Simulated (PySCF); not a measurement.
Gas-phase reaction: 2 AlCl3.NH3 + 3 Al + NH2 ⇌ 2 AlH + 3 AlCl2NH2

Computed with PySCF (xtb for GFN2) and rigid-rotor harmonic-oscillator thermochemistry at 1 bar. † marks an energy on the PBE0/def2-TZVP geometry and frequencies; other levels use their own. 6-31G* has spherical d functions here. Open shells (unrestricted): Al (multiplicity 2, electronic degeneracy 6), NH2 (multiplicity 2); the rest are closed-shell singlets. GFN2 has no spin-polarisation term. Spin-orbit splitting is ignored; it lowers the true energy and changes the entropy of Al. B3LYP is the form with VWN-RPA correlation. Adducts (AlCl3.NH3) have no counterpoise correction, and HF, PBE, BLYP, B3LYP and PBE0 lack dispersion. AlCl2NH2: computed as isolated molecules; such fragments, hydroxides, amides, oligomers or adducts are transient or little studied in the gas. The harmonic model lacks anharmonicity and excited electronic states, which grow with temperature; levels with a mode under 35 cm⁻¹ are left out. Soft modes under 120 cm⁻¹ make the harmonic entropy rough for AlCl3.NH3.

ΔH° and ΔS° at 298 K: B3LYP/6-31G* -507 kJ, -96 J/K; B3LYP/def2-TZVP† -577 kJ, -89 J/K; GFN2-xTB -1288 kJ, -100 J/K; M06-2X/def2-TZVP† -601 kJ, -89 J/K.

Question: With the heat capacities included, give log10 K (1 bar) at 500, 800, 1000, 1200, 1400 K from B3LYP/6-31G*, B3LYP/def2-TZVP†, GFN2-xTB, M06-2X/def2-TZVP†.

Answer: 
```
T (K)  B3LYP/6-31G*  B3LYP/def2-TZVP†  GFN2-xTB  M06-2X/def2-TZVP†
-----  ------------  ----------------  --------  -----------------
500            48.0              55.6     129.3               58.1
800            28.2              33.1      78.8               34.6
1000           21.6              25.6      62.0               26.8
1200           17.2              20.6      50.8               21.6
1400           14.1              17.0      42.8               17.9
```
